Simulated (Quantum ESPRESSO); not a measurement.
Quantum ESPRESSO 7.5, DFT, PBE, plane waves, SSSP 1.1.2 efficiency PBE: zinc-blende GaP, atoms displaced (Ga8P8), 16 atoms. Basis and mesh were picked for this test and aren't claimed converged.

```json
{
  "cell": "7.71, 7.71, 7.71 Å; 60, 60, 60°",
  "distance_to_the_nearest_atom": "2.23 to 2.36 Å",
  "task": "scf",
  "k mesh": "2×2×2",
  "ecutwfc": "45 Ry",
  "ecutrho": "360 Ry",
  "occupations": "fixed",
  "conv_thr": "1.6e-08 Ry",
  "tprnfor": "true",
  "tstress": "false",
  "k-point pools (-nk)": "8",
  "diagonalization": "david (default)",
  "k-points computed": "8",
  "bands": "72",
  "electrons": "144",
  "G-vectors of the density": "251975",
  "FFT grid": "90×90×90"
}
```

One run each.

All on 8 ranks. Base settings, kept where nothing else is said: mixing_mode = plain (default), mixing_beta = 0.7 (default), mixing_ndim = 8 (default). The settings tried:
- mixing_ndim = 2
- mixing_beta = 0.2
- mixing_mode = local-TF, mixing_beta = 0.1
- mixing_beta = 0.4
- mixing_mode = local-TF, mixing_beta = 0.4
- mixing_mode = TF, mixing_beta = 1
- mixing_mode = TF, mixing_beta = 0.2
- mixing_beta = 1
- mixing_mode = TF, mixing_beta = 0.1
- the base settings
- mixing_beta = 0.1
- mixing_mode = local-TF, mixing_beta = 0.2
- mixing_mode = TF
- mixing_mode = local-TF
- mixing_mode = TF, mixing_beta = 0.4

Q: Predict which of these converge in the fewest SCF iterations.

A: Fewest SCF iterations, with those close behind: the base settings (12); mixing_mode = TF, mixing_beta = 1 (12); mixing_beta = 1 (14); mixing_ndim = 2 (14); mixing_beta = 0.4 (15). Most among those that reach the base run's result: mixing_mode = local-TF, mixing_beta = 0.1 (49); mixing_mode = TF, mixing_beta = 0.1 (45). All converged.

| setting | SCF iterations | end |
|---|---|---|
| the base settings | 12 | converged |
| mixing_mode = TF, mixing_beta = 1 | 12 | converged |
| mixing_beta = 1 | 14 | converged |
| mixing_ndim = 2 | 14 | converged |
| mixing_beta = 0.4 | 15 | converged |
| mixing_mode = TF, mixing_beta = 0.4 | 18 | converged |
| mixing_mode = local-TF | 18 | converged |
| mixing_mode = TF | 19 | converged |
| mixing_mode = local-TF, mixing_beta = 0.4 | 23 | converged |
| mixing_beta = 0.2 | 25 | converged |
| mixing_mode = TF, mixing_beta = 0.2 | 30 | converged |
| mixing_mode = local-TF, mixing_beta = 0.2 | 31 | converged |
| mixing_beta = 0.1 | 39 | converged |
| mixing_mode = TF, mixing_beta = 0.1 | 45 | converged |
| mixing_mode = local-TF, mixing_beta = 0.1 | 49 | converged |

2 planned settings were not run, for want of time.
